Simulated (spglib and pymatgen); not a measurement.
**CeP in Fm-3m**

Space group Fm-3m (No. 225); a = 5.9248 Å, b = 5.9248 Å, c = 5.9248 Å, α = 90.00°, β = 90.00°, γ = 90.00°

```
atom  site  symmetry       x       y       z
----  ----  --------  ------  ------  ------
Ce      4a      m-3m  0.0000  0.0000  0.0000
P       4b      m-3m  0.5000  0.5000  0.5000
```

Question: List all atoms of the conventional cell.

Answer: 8 atoms, in fractional coordinates:

```tsv
atom	x	y	z
Ce	0.0000	0.0000	0.0000
Ce	0.0000	0.5000	0.5000
Ce	0.5000	0.0000	0.5000
Ce	0.5000	0.5000	0.0000
P	0.0000	0.0000	0.5000
P	0.0000	0.5000	0.0000
P	0.5000	0.0000	0.0000
P	0.5000	0.5000	0.5000
```

The structure is the DFT-relaxed one (GGA, GGA+U or r2SCAN) of Materials Project entry mp-2154. Worked out with spglib and pymatgen to 0.01 Å.
